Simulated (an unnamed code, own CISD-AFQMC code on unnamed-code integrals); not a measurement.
C2H2O, SMILES `C=C=O` (charge 0, multiplicity 1).

Cartesian coordinates (Å):
SMILES: C=C=O
```xyz
5

C     -0.5241     0.0050     0.0876
C      0.7414    -0.0071     0.4196
O      1.8628    -0.0178     0.7138
H     -1.0189    -0.9204    -0.1626
H     -1.0613     0.9403     0.0672
```
Charge 0, multiplicity 1.

Frozen-core energies in cc-pVDZ from the unnamed code at a geometry from B3LYP-D3(BJ)/def2-TZVP; the HF reference has <S^2> = 0.00 and the T1 diagnostic is 0.017.

```csv
level,energy (Ha),difference from CCSDT(Q) (mHa)
HF,-151.74029,470.46
MP2,-152.17611,34.65
CCSD,-152.19160,19.15
CCSD(T),-152.20848,2.28
CCSDT,-152.20916,1.59
"phaseless AFQMC, CISD trial (own CISD-AFQMC code on the unnamed code integrals; ±0.39 mHa)",-152.21101,-0.25
CCSDT(Q),-152.21075,0.00
```
